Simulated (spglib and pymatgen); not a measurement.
```cif
data_Co16Mn8Nd2
_chemical_formula_sum 'Nd2 Mn8 Co16'
_space_group_name_H-M_alt 'I4/mmm'
_space_group_IT_number 139
_space_group_name_Hall '-I 4 2'
_cell_length_a 8.45635
_cell_length_b 8.45635
_cell_length_c 4.53717
_cell_angle_alpha 90.000
_cell_angle_beta 90.000
_cell_angle_gamma 90.000
loop_
_atom_site_label
_atom_site_type_symbol
_atom_site_symmetry_multiplicity
_atom_site_Wyckoff_symbol
_atom_site_fract_x
_atom_site_fract_y
_atom_site_fract_z
_atom_site_occupancy
Nd1 Nd 2 a 0.00000 0.00000 0.00000 1
Mn1 Mn 8 f 0.25000 0.25000 0.25000 1
Co1 Co 8 i 0.00000 0.36083 0.00000 1
Co2 Co 8 j 0.00000 0.23193 0.50000 1
```

Compute the powder pattern for Ag Kα radiation (λ = 0.560885 Å).

Simulated powder pattern, Ag Kα, λ = 0.560885 Å (kinematic, ideal powder, no thermal factors, no anomalous dispersion; the 30 strongest lines at most, above 1 %, up to 2θ = 30°):

| 2θ (°) | d (Å) | I/Imax (%) | hkl |
|---|---|---|---|
| 11.08 | 2.905 | 35 | (211) |
| 12.04 | 2.674 | 13 | (310) |
| 13.45 | 2.394 | 41 | (301) |
| 14.20 | 2.269 | 18 | (002) |
| 15.25 | 2.114 | 63 | (400) |
| 15.47 | 2.083 | 100 | (321) |
| 16.13 | 1.999 | 64 | (202) |
| 16.18 | 1.993 | 11 | (330) |
| 17.06 | 1.891 | 12 | (420) |
| 17.26 | 1.869 | 14 | (411) |
| 17.85 | 1.807 | 28 | (222) |
| 18.66 | 1.730 | 8.1 | (312) |
| 19.47 | 1.658 | 5.9 | (510) |
| 21.59 | 1.497 | 9.3 | (332) |
| 21.63 | 1.495 | 7.5 | (440) |
| 21.79 | 1.484 | 11 | (521) |
| 22.26 | 1.452 | 11 | (422) |
| 22.30 | 1.450 | 11 | (530) |
| 23.04 | 1.404 | 4.6 | (213) |
| 24.18 | 1.339 | 6.1 | (512) |
| 24.30 | 1.333 | 7.1 | (303) |
| 24.36 | 1.329 | 7.4 | (611) |
| 25.49 | 1.271 | 21 | (323) |
| 26.54 | 1.222 | 12 | (532) |
| 26.70 | 1.215 | 24 | (631) |
| 27.10 | 1.197 | 18 | (602) |
| 27.12 | 1.196 | 4.4 | (550)+(710) |
| 28.18 | 1.152 | 5.1 | (622) |
| 28.63 | 1.134 | 8.2 | (004) |
| 28.86 | 1.125 | 4.2 | (721) |

Coordinates from mp-1104681 of the Materials Project (computed, not measured). (spglib and pymatgen; tolerance 0.01 Å.)
